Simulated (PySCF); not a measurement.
F3H5Si3, SMILES F[Si](F)(F)[SiH2][SiH3].

Coordinates come from a PBE0-D3(BJ)/def2-SVP optimisation. The values are those of a single conformer.

All values below come from TDA-M06-2X/def2-SVPD run with PySCF.

Vertical excitations. 

Computed lowest excited states:
```
state  energy (eV)  λ (nm)      f                                                             main pairs
-----  -----------  ------  -----  ---------------------------------------------------------------------
S1            7.05     176  0.001                                                       HOMO→LUMO+1 94 %
S2            7.17     173  0.157                                       HOMO→LUMO 69 %, HOMO→LUMO+3 16 %
S3            7.63     163  0.021                      HOMO→LUMO+2 50 %, HOMO→LUMO+3 27 %, HOMO→LUMO 8 %
S4            7.78     159  0.030                                                       HOMO→LUMO+4 77 %
S5            7.78     159  0.253  HOMO→LUMO+2 36 %, HOMO−1→LUMO 22 %, HOMO→LUMO+3 20 %, HOMO→LUMO+4 7 %
S6            7.94     156  0.207                                     HOMO−1→LUMO 59 %, HOMO→LUMO+3 19 %
S7            8.02     155  0.025                                                       HOMO→LUMO+5 88 %
S8            8.10     153  0.047                                   HOMO−1→LUMO+1 65 %, HOMO−2→LUMO 16 %
S9            8.49     146  0.108                                                     HOMO−1→LUMO+2 89 %
S10           8.55     145  0.011                                   HOMO−2→LUMO 46 %, HOMO−1→LUMO+4 19 %
T1            6.21     200      0                                                         HOMO→LUMO 83 %
T2            6.54     190      0                                                       HOMO→LUMO+1 89 %
T3            6.85     181      0                                                       HOMO→LUMO+3 73 %
T4            6.95     178      0                                   HOMO−1→LUMO+1 60 %, HOMO→LUMO+4 29 %
```
Triplets are in the Tamm–Dancoff approximation.
